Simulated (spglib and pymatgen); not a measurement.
Film: GaNi, Pm-3m (No. 221), a = b = c = 2.8776 Å, α = β = γ = 90.00°.

Substrate: Cu, Fm-3m (No. 225), a = b = c = 3.5774 Å, α = β = γ = 90.00°; face (110).

Q: Find a small coincidence cell for low-index faces of GaNi on Cu (110), and its misfit.

A: Several could match; the one computed here: lattice matching after Zur and McGill, cells up to 250 Å², about 3 % in length and 1 % in angle, strain as put on the film; geometry alone, chemistry at the interface ignored.

| film face | film meshes | substrate meshes | area (Å²) | side 1 (Å) | side 2 (Å) | angle (°) | strain 1 (%) | strain 2 (%) |
|---|---|---|---|---|---|---|---|---|
| (001) | 12 | 11 | 99.5 | 8.39 | 11.86 | 90.0 | +3.1 | -2.8 |
| (110) | 3 | 4 | 36.2 | 5.06 | 7.15 | 90.0 | +1.5 | +1.5 |
| (111) | 5 | 8 | 72.4 | 7.15 | 10.73 | 70.5 | +1.5 | -0.3 |
| (211) | 6 | 14 | 126.7 | 11.03 | 12.39 | 68.0 | +2.4 | +1.5 |

Cu: The structure is the DFT-relaxed one (GGA, GGA+U or r2SCAN) of Materials Project entry mp-30.

Structure: Materials Project mp-1941, relaxed with DFT. Worked out with spglib and pymatgen to 0.01 Å.
